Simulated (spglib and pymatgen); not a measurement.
**Ag3AsS3: a form to analyse**

This cell was written in a non-standard basis with a shifted origin.

```
Ag3AsS3
1.0
    5.81632     6.35401   -15.95109
    0.00000     6.35401     0.00000
    0.19444     3.17700    15.95109
Ag As S
12 4 12
Direct
  0.43284   0.49610   0.19629
  0.17901   0.50129   0.59571
  0.71087   0.75500   0.04689
  0.93284   0.83364   0.19629
  0.21087   0.16808   0.04689
  0.31812   0.47970   0.45853
  0.04009   0.14526   0.60793
  0.81812   0.81724   0.45853
  0.07195   0.81205   0.05911
  0.57195   0.37665   0.05911
  0.67901   0.93669   0.59571
  0.54009   0.55834   0.60793
  0.40601   0.07802   0.03551
  0.90601   0.46616   0.03551
  0.34495   0.84718   0.61931
  0.84495   0.23532   0.61931
  0.85054   0.58144   0.63897
  0.15940   0.64092   0.00201
  0.65940   0.42998   0.00201
  0.09156   0.67242   0.65281
  0.09865   0.25286   0.47535
  0.65231   0.84714   0.17947
  0.40042   0.73190   0.01585
  0.59865   0.46620   0.47535
  0.90042   0.84312   0.01585
  0.15231   0.06048   0.17947
  0.59156   0.88336   0.65281
  0.35054   0.47022   0.63897
```

**Question.** Reduce this cell to its standard setting and name the space group.

**Answer.** Monoclinic, point group 2/m, Pearson symbol mS56; the primitive cell holds 28 atoms. Sites, in one of the equivalent choices of origin:

Space group C2/c (No. 15); a = 12.022 Å, b = 6.354 Å, c = 16.978 Å, α = γ = 90.00°, β = 110.03°

| atom | site | symmetry | x | y | z |
|---|---|---|---|---|---|
| Ag | 8f | 1 | 0.1342 | 0.0323 | 0.7148 |
| Ag | 8f | 1 | 0.1403 | 0.4565 | 0.3659 |
| Ag | 8f | 1 | 0.0656 | 0.0812 | 0.4385 |
| As | 8f | 1 | 0.1460 | 0.4441 | 0.0724 |
| S | 8f | 1 | 0.1558 | 0.1944 | 0.5865 |
| S | 8f | 1 | 0.0740 | 0.3567 | 0.1748 |
| S | 8f | 1 | 0.3373 | 0.3555 | 0.1407 |

Structure: Materials Project mp-561620, relaxed with DFT. By spglib and pymatgen, symprec 0.01 Å.
